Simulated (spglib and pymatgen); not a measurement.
Simulated powder pattern, Fe Kα, λ = 1.93735 Å (kinematic, ideal powder, no thermal factors, no anomalous dispersion; the 14 strongest lines at most, above 1 %, up to 2θ = 90°):

```
2θ (°)  I/Imax (%)
------  ----------
31.19          100
31.22           94
51.27           24
51.33           25
52.41           45
52.61           45
61.07           14
61.12           15
61.44           14
61.49           15
63.42           11
63.43           14
75.16          7.9
75.83          8.0
```

Problem. To which candidate does the pattern belong?
(A) InGaCuAgTe4, I-4 (No. 82), a = b = 6.3571 Å, c = 12.4619 Å, α = β = γ = 90.00°
(B) In2CuAg(TeSe)2, C2 (No. 5), a = 8.7039 Å, b = 12.4762 Å, c = 6.1818 Å, α = γ = 90.00°, β = 134.40°
(C) InGaCuAgSe4, I-4 (No. 82), a = b = 5.9534 Å, c = 11.5587 Å, α = β = γ = 90.00°
(D) InGaAg2(TeSe)2, C2 (No. 5), a = 8.9460 Å, b = 12.1329 Å, c = 6.3055 Å, α = γ = 90.00°, β = 134.75°

Solution. D, InGaAg2(TeSe)2, C2 (No. 5), a = 8.9460 Å, b = 12.1329 Å, c = 6.3055 Å, α = γ = 90.00°, β = 134.75°

Other candidates: InGaCuAgTe4, DFT-relaxed, Materials Project mp-1224000; InGaCuAgSe4, DFT-relaxed, Materials Project mp-1223732; In2CuAg(TeSe)2, DFT-relaxed, Materials Project mp-1224053.

The structure is the DFT-relaxed one (GGA, GGA+U or r2SCAN) of Materials Project entry mp-1223912. Worked out with spglib and pymatgen to 0.01 Å.
